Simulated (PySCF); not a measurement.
Gas-phase reaction: Sn2O2 + 4 F + H2 = SnF4 + Sn(OH)2

Computed with PySCF and rigid-rotor harmonic-oscillator thermochemistry at 1 bar. † marks an energy on the PBE0/def2-TZVP geometry and frequencies; other levels use their own. MP2 freezes the core. Open shells (unrestricted): F (multiplicity 2, electronic degeneracy 6); the rest are closed-shell singlets. Spin-orbit splitting is ignored; it lowers the true energy and changes the entropy of F. B3LYP is the form with VWN-RPA correlation. Sn: scalar-relativistic def2 core potential, no spin-orbit coupling. Sn2O2, Sn(OH)2: computed as isolated molecules; such fragments, hydroxides, amides, oligomers or adducts are transient or little studied in the gas. MP2 isn't extrapolated to the basis-set limit; its ΔH°(298 K) is -1483.9 kJ in def2-SVP and -1553.5 kJ in def2-TZVPP. The harmonic model lacks anharmonicity and excited electronic states, which grow with temperature; levels with a mode under 35 cm⁻¹ are left out. Internal rotation in Sn(OH)2 is treated as a harmonic vibration of one conformer, which makes the entropy rough.

```json
[
 {"level": "B3LYP/def2-TZVP†", "ΔE electronic, kJ": "-1504", "ΔH°(298 K), kJ": "-1473", "ΔS°(298 K), J/K": "-467", "ΔG°(1200 K), kJ": "-905"},
 {"level": "BLYP/def2-TZVP†", "ΔE electronic, kJ": "-1535", "ΔH°(298 K), kJ": "-1503", "ΔS°(298 K), J/K": "-467", "ΔG°(1200 K), kJ": "-936"},
 {"level": "M06-2X/def2-TZVP†", "ΔE electronic, kJ": "-1574", "ΔH°(298 K), kJ": "-1542", "ΔS°(298 K), J/K": "-467", "ΔG°(1200 K), kJ": "-974"},
 {"level": "MP2/def2-SVP†", "ΔE electronic, kJ": "-1516", "ΔH°(298 K), kJ": "-1484", "ΔS°(298 K), J/K": "-467", "ΔG°(1200 K), kJ": "-917"},
 {"level": "PBE/def2-SVP", "ΔE electronic, kJ": "-1566", "ΔH°(298 K), kJ": "-1536", "ΔS°(298 K), J/K": "-466", "ΔG°(1200 K), kJ": "-970"},
 {"level": "PBE0/def2-SVP†", "ΔE electronic, kJ": "-1464", "ΔH°(298 K), kJ": "-1432", "ΔS°(298 K), J/K": "-467", "ΔG°(1200 K), kJ": "-865"},
 {"level": "ωB97X-V/def2-TZVP†", "ΔE electronic, kJ": "-1553", "ΔH°(298 K), kJ": "-1521", "ΔS°(298 K), J/K": "-467", "ΔG°(1200 K), kJ": "-954"}
]
```
ΔH° is lowest at M06-2X/def2-TZVP† and highest at PBE0/def2-SVP†. No reference value is set beside these.
